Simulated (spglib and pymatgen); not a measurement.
Simulated powder pattern, Fe Kα, λ = 1.93735 Å (kinematic, ideal powder, no thermal factors, no anomalous dispersion; the 14 strongest lines at most, above 1 %, up to 2θ = 90°):

```tsv
2θ (°)	I/Imax (%)
23.20	29
23.89	39
29.65	64
32.98	100
34.98	52
36.06	48
36.96	37
41.19	35
42.46	33
44.12	47
48.44	24
56.21	24
56.92	32
62.43	28
```

### Question
To which candidate does the pattern belong?
A) AlP, F-43m (No. 216), a = b = c = 5.4730 Å, α = β = γ = 90.00°
B) CeP5, P2₁/m (No. 11), a = 4.9839 Å, b = 9.6330 Å, c = 5.5174 Å, α = γ = 90.00°, β = 103.97°
C) P2Ru, Pnnm (No. 58), a = 5.1101 Å, b = 5.9002 Å, c = 2.8975 Å, α = β = γ = 90.00°
D) GaP, F-43m (No. 216), a = b = c = 5.4516 Å, α = β = γ = 90.00°

### Answer
B, CeP5, P2₁/m (No. 11), a = 4.9839 Å, b = 9.6330 Å, c = 5.5174 Å, α = γ = 90.00°, β = 103.97°

Other candidates: GaP, DFT-relaxed, Materials Project mp-2490; P2Ru, DFT-relaxed, Materials Project mp-1413; AlP, DFT-relaxed, Materials Project mp-1550.

Coordinates from mp-566 of the Materials Project (computed, not measured). By spglib and pymatgen, symprec 0.01 Å.
